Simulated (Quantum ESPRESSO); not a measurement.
Effort and miss along a sweep of K_POINTS: TeF6 (R-3, 7 atoms in the cell)

Cell: a = 5.4114 Å, b = 5.4114 Å, c = 5.4114 Å, α = 54.95°, β = 54.95°, γ = 54.95°.

Method of the run: LDA (PZ), GBRV 1.5 ultrasoft (LDA) pseudopotentials (plane waves; Quantum ESPRESSO).

Base settings: ecutwfc = 40 Ry; ecutrho = 200 Ry; occupations = fixed; potentials = {Te: te_lda_v1.uspp.F.UPF, F: f_lda_v1.4.uspp.F.UPF}; K_POINTS = automatic 7 7 7 0 0 0; nbnd = 26; conv_thr = 1e-09 Ry.

Misses are taken against the tightest run, automatic 9 9 9 0 0 0, which need not be fully converged itself. The energy is the free energy per atom.

The count of work is k-points × plane waves × bands × iterations; it is no time, and leaves out set-up, grids and terms that scale otherwise. Core times come from one kind of shared machine and are given to one figure; runs under 30 s give none.

The starting cell comes from a database of computed structures (which also holds hypothetical and non-ambient phases and stackings), without a prior relaxation at this level. Its lattice was rescaled by a random factor within 2.5 % of one. In the base run, with a pressure of about 15 GPa the cell is away from its equilibrium volume at this level. In the base run, forces exceed 1 eV/Å.

| K_POINTS | energy less reference (meV/atom) | pressure less reference (GPa) | largest difference in the force on any atom (eV/Å) | count of work / reference | core time / reference (rough) |
|---|---|---|---|---|---|
| automatic 1 1 1 0 0 0 | 112.89 | 1.80 | 0.342 | 0.0080 | – |
| automatic 2 2 2 0 0 0 | 1.34 | 0.02 | 0.007 | 0.032 | – |
| automatic 3 3 3 0 0 0 | 0.04 | 0.00 | 0.000 | 0.048 | – |
| automatic 4 4 4 0 0 0 | 0.04 | -0.01 | 0.000 | 0.099 | – |
| automatic 5 5 5 0 0 0 | 0.00 | 0.00 | 0.000 | 0.18 | – |
| automatic 6 6 6 0 0 0 | 0.02 | 0.00 | 0.000 | 0.32 | 0.3 |
| automatic 7 7 7 0 0 0 | 0.01 | 0.00 | 0.000 | 0.48 | 0.3 |
| automatic 8 8 8 0 0 0 | 0.01 | 0.00 | 0.000 | 0.72 | 0.6 |
| automatic 9 9 9 0 0 0 | 0.00 | 0.00 | 0.000 | 1.0 | 1 |

Coarsest setting among those run that, with all tighter ones, holds the energy within 5 meV/atom of the reference: automatic 2 2 2 0 0 0, off by 1.3 meV/atom; it needs 0.032 of the reference's count of work.

The step from automatic 1 1 1 0 0 0 to automatic 3 3 3 0 0 0: it takes the miss in the energy from 110 to 0.04 meV/atom, for 6.0 times the count of work.

Left out of this page: 2 runs of the series outside the window shown, repeating another row's setting, or not comparable.
